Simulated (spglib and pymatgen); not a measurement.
Simulated powder pattern, Cu Kα1, λ = 1.54056 Å (kinematic, ideal powder, no thermal factors, no anomalous dispersion; the 14 strongest lines at most, above 1 %, up to 2θ = 90°):

| 2θ (°) | I/Imax (%) |
|---|---|
| 23.33 | 14 |
| 30.30 | 18 |
| 31.19 | 20 |
| 35.02 | 48 |
| 35.65 | 97 |
| 35.74 | 58 |
| 35.96 | 70 |
| 36.89 | 53 |
| 37.20 | 24 |
| 41.66 | 13 |
| 44.03 | 100 |
| 51.84 | 18 |
| 65.04 | 20 |
| 75.86 | 13 |

Q: Pick the candidate that matches the pattern.
A. Tb3Co11B4, P6/mmm (No. 191), a = b = 5.0368 Å, c = 9.7640 Å, α = β = 90.00°, γ = 120.00°
B. Tb2Co3Ge5, C2/c (No. 15), a = 11.0980 Å, b = 11.7912 Å, c = 5.7336 Å, α = γ = 90.00°, β = 119.48°
C. TbGePd, Imm2 (No. 44), a = 4.4265 Å, b = 21.1751 Å, c = 7.6466 Å, α = β = γ = 90.00°
D. Tb5Ge3C, P6₃/mcm (No. 193), a = b = 8.5458 Å, c = 6.4965 Å, α = β = 90.00°, γ = 120.00°

A: B, Tb2Co3Ge5, C2/c (No. 15), a = 11.0980 Å, b = 11.7912 Å, c = 5.7336 Å, α = γ = 90.00°, β = 119.48°

Other candidates: Tb5Ge3C, DFT-relaxed, Materials Project mp-1105792; Tb3Co11B4, DFT-relaxed, Materials Project mp-1188805; TbGePd, DFT-relaxed, Materials Project mp-1189420.

Structure: Materials Project mp-1005831, relaxed with DFT. By spglib and pymatgen, symprec 0.01 Å.
